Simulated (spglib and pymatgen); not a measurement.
The cell below is in an arbitrary setting: basis, origin, orientation and order of atoms are not standard.

```
CELL_PARAMETERS angstrom
      3.76873   -11.20751   -17.12038
     -0.02038   -11.21901    -9.51803
     -3.56476    -4.10195    -6.52838
ATOMIC_POSITIONS crystal
  Co 0.05282 0.06614 0.87801
  Co 0.55282 0.56614 0.37801
  Co 0.55282 0.06614 0.37801
  Co 0.05282 0.56614 0.37801
  Co 0.05282 0.56614 0.87801
  Co 0.55282 0.56614 0.87801
  Co 0.05282 0.06614 0.37801
  Ga 0.71283 0.42610 0.51805
  Ga 0.03285 0.42610 0.87801
  Ga 0.93218 0.54870 0.39545
  Ga 0.39281 0.06614 0.51805
  Ga 0.93218 0.06614 0.36057
  Ga 0.39281 0.70618 0.23797
  Ga 0.71283 0.06614 0.23797
  Ga 0.17346 0.06614 0.39545
  Ga 0.41474 0.58358 0.87801
  Ga 0.69090 0.54870 0.87801
  Ga 0.39281 0.06614 0.87801
  Ga 0.71283 0.06614 0.87801
  Ga 0.07279 0.70618 0.87801
  Ga 0.17346 0.58358 0.36057
  Ga 0.17346 0.06614 0.87801
  Ga 0.93218 0.06614 0.87801
  Hf 0.74792 0.67594 0.26821
  Hf 0.74792 0.06614 0.48781
  Hf 0.35772 0.45634 0.48781
  Hf 0.74792 0.67594 0.87801
  Hf 0.35772 0.06614 0.26821
  Hf 0.35772 0.45634 0.87801
```

Problem. Determine the space group and list the independent atoms.

Solution. Cubic, point group m-3m, Pearson symbol cF116; the primitive cell holds 29 atoms. Sites, in one of the equivalent choices of origin:

Space group Fm-3m (No. 225); a = b = c = 12.013 Å, α = β = γ = 90.00°

```
atom  site  symmetry       x       y       z
----  ----  --------  ------  ------  ------
Hf     24e      4m.m  0.0000  0.0000  0.3049
Ga     32f       .3m  0.1206  0.1206  0.1206
Ga     32f       .3m  0.3400  0.3400  0.3400
Co      4a      m-3m  0.0000  0.0000  0.0000
Co     24d      m.mm  0.0000  0.2500  0.2500
```

Structure: Materials Project mp-1193188, relaxed with DFT. (spglib and pymatgen; tolerance 0.01 Å.)
